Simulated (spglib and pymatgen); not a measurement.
Y2Ir2O7 structure problem

```cif
data_Ir16O56Y16
_chemical_formula_sum 'Y16 Ir16 O56'
_space_group_name_H-M_alt 'Fd-3m :1'
_space_group_IT_number 227
_space_group_name_Hall 'F 4d 2 3 -1d'
_cell_length_a 10.18565
_cell_length_b 10.18565
_cell_length_c 10.18565
_cell_angle_alpha 90.000
_cell_angle_beta 90.000
_cell_angle_gamma 90.000
loop_
_atom_site_label
_atom_site_type_symbol
_atom_site_symmetry_multiplicity
_atom_site_Wyckoff_symbol
_atom_site_fract_x
_atom_site_fract_y
_atom_site_fract_z
_atom_site_occupancy
Y1 Y 16 d 0.62500 0.62500 0.62500 1
Ir1 Ir 16 c 0.12500 0.12500 0.12500 1
O1 O 48 f 0.00000 0.00000 0.21293 1
O2 O 8 b 0.50000 0.50000 0.50000 1
```

Question: Compute the powder pattern for neutron radiation (λ = 1.5401 Å).

Answer: Simulated powder pattern, neutron, λ = 1.5401 Å (kinematic, ideal powder, no thermal factors, coherent scattering alone; the 30 strongest lines at most, above 1 %, up to 2θ = 90°):

```
2θ (°)  I/Imax (%)          hkl
------  ----------  -----------
15.05          2.8        (111)
29.04          8.4        (311)
30.36           49        (222)
38.48          6.9        (331)
43.48          3.6        (422)
46.26          9.7  (333)+(511)
50.64          100        (440)
59.44          3.3        (533)
60.20           44        (622)
63.17          1.0        (444)
65.35          8.1  (551)+(711)
71.00           18  (731)+(553)
74.43           24        (800)
76.46          9.5        (733)
79.81          9.6  (822)+(660)
81.80          3.2  (555)+(751)
82.46           30        (662)
85.09          5.2        (840)
87.06          4.1  (753)+(911)
```

Structure: Materials Project mp-1191749, relaxed with DFT. Worked out with spglib and pymatgen to 0.01 Å.
